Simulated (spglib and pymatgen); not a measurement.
Y2Si3Pd: one structure

Space group P6₃/mmc (No. 194); a = 8.2266 Å, b = 8.2266 Å, c = 7.9181 Å, α = 90.00°, β = 90.00°, γ = 120.00°

```json
[
 {"atom": "Y", "site": "6h", "symmetry": "mm2", "x": "0.5118", "y": "0.0236", "z": "0.2500"},
 {"atom": "Y", "site": "2b", "symmetry": "-6m2", "x": "0.0000", "y": "0.0000", "z": "0.2500"},
 {"atom": "Si", "site": "12k", "symmetry": ".m.", "x": "0.1656", "y": "0.3312", "z": "0.0023"},
 {"atom": "Pd", "site": "4f", "symmetry": "3m.", "x": "0.3333", "y": "0.6667", "z": "0.0422"}
]
```

Q: List the strongest reflections for Cu Kα1 radiation (λ = 1.54056 Å).

A: Simulated powder pattern, Cu Kα1, λ = 1.54056 Å (kinematic, ideal powder, no thermal factors, no anomalous dispersion; the 30 strongest lines at most, above 1 %, up to 2θ = 90°):

| 2θ (°) | I/Imax (%) | hkl |
|---|---|---|
| 12.41 | 11 | (1 0 -1 0) |
| 21.59 | 15 | (1 1 -2 0) |
| 24.98 | 9.1 | (2 0 -2 0) |
| 25.72 | 2.9 | (1 0 -1 2) |
| 31.33 | 7.0 | (1 1 -2 2) |
| 33.24 | 2.4 | (2 1 -3 0) |
| 33.82 | 100 | (2 0 -2 2) |
| 35.17 | 6.6 | (2 1 -3 1) |
| 36.27 | 7.8 | (1 0 -1 3) |
| 37.85 | 3.2 | (3 0 -3 0) |
| 40.48 | 2.1 | (2 1 -3 2) |
| 42.60 | 3.0 | (2 0 -2 3) |
| 43.99 | 44 | (2 2 -4 0) |
| 44.45 | 3.0 | (3 0 -3 2) |
| 45.80 | 9.9 | (0004) |
| 48.24 | 1.8 | (2 1 -3 3) |
| 52.87 | 4.6 | (2 0 -2 4) |
| 56.62 | 21 | (4 0 -4 2) |
| 58.28 | 3.6 | (3 1 -4 3) |
| 59.40 | 1.9 | (4 1 -5 0) |
| 59.77 | 1.6 | (1 0 -1 5) |
| 64.32 | 2.9 | (2 0 -2 5)+(4 1 -5 2) |
| 65.38 | 19 | (2 2 -4 4) |
| 67.33 | 5.1 | (3 2 -5 3) |
| 68.70 | 4.7 | (2 1 -3 5) |
| 71.15 | 1.6 | (4 0 -4 4) |
| 74.35 | 17 | (4 2 -6 2) |
| 76.99 | 6.0 | (2 0 -2 6) |
| 80.89 | 6.6 | (6 0 -6 0) |
| 87.56 | 1.6 | (4 2 -6 4) |

Coordinates from mp-1207726 of the Materials Project (computed, not measured). Worked out with spglib and pymatgen to 0.01 Å.
